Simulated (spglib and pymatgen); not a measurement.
Simulated powder pattern, Fe Kα, λ = 1.93735 Å (kinematic, ideal powder, no thermal factors, no anomalous dispersion; the 14 strongest lines at most, above 1 %, up to 2θ = 90°):

| 2θ (°) | I/Imax (%) |
|---|---|
| 23.79 | 9.8 |
| 27.54 | 100 |
| 39.34 | 24 |
| 46.49 | 5.1 |
| 56.85 | 26 |
| 62.49 | 2.1 |
| 64.31 | 35 |
| 71.32 | 9.4 |
| 76.39 | 2.0 |
| 84.62 | 15 |
| 89.50 | 2.3 |

Question: Which structure gives this pattern?
A) Zr2V3Fe, R-3m, hexagonal axes (No. 166), a = b = 5.2661 Å, c = 12.1112 Å, α = β = 90.00°, γ = 120.00°
B) Zr2VRe3, P6₃/mmc (No. 194), a = b = 5.3016 Å, c = 8.4810 Å, α = β = 90.00°, γ = 120.00°
C) Cs2ZrF6, P-3m1 (No. 164), a = b = 6.3881 Å, c = 4.9606 Å, α = β = 90.00°, γ = 120.00°
D) ZrVF6, Fm-3m (No. 225), a = b = c = 8.1402 Å, α = β = γ = 90.00°

Answer: D, ZrVF6, Fm-3m (No. 225), a = b = c = 8.1402 Å, α = β = γ = 90.00°

Other candidates: Zr2V3Fe, DFT-relaxed, Materials Project mp-1215479; Zr2VRe3, DFT-relaxed, Materials Project mp-1215627; Cs2ZrF6, DFT-relaxed, Materials Project mp-7903.

Structure: Materials Project mp-557686, relaxed with DFT. By spglib and pymatgen, symprec 0.01 Å.
